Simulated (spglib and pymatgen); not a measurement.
Simulated powder pattern, Fe Kα, λ = 1.93735 Å (kinematic, ideal powder, no thermal factors, no anomalous dispersion; the 14 strongest lines at most, above 1 %, up to 2θ = 90°):

```tsv
2θ (°)	I/Imax (%)
17.95	6.7
34.77	3.6
36.37	100
42.24	36
46.24	5.9
55.82	2.7
61.27	44
64.41	2.3
73.39	44
77.23	11
80.08	1.3
87.57	1.3
```

Problem. Which structure gives this pattern?
A. SnP2O7, P-1 (No. 2), a = 5.1280 Å, b = 6.7549 Å, c = 8.3667 Å, α = 68.99°, β = 88.53°, γ = 88.62°
B. Sn2Pb2O7, Fd-3m, origin choice 1 (No. 227), a = b = c = 10.7531 Å, α = β = γ = 90.00°
C. Nd2Sn2O7, Fd-3m, origin choice 1 (No. 227), a = b = c = 10.6187 Å, α = β = γ = 90.00°
D. Lu2Sn2O7, Fd-3m, origin choice 1 (No. 227), a = b = c = 10.2654 Å, α = β = γ = 90.00°

Solution. B, Sn2Pb2O7, Fd-3m, origin choice 1 (No. 227), a = b = c = 10.7531 Å, α = β = γ = 90.00°

Other candidates: SnP2O7, DFT-relaxed, Materials Project mp-757192; Lu2Sn2O7, DFT-relaxed, Materials Project mp-15170; Nd2Sn2O7, DFT-relaxed, Materials Project mp-17114.

The structure is the DFT-relaxed one (GGA, GGA+U or r2SCAN) of Materials Project entry mp-1191975. Analysis: spglib and pymatgen, 0.01 Å.
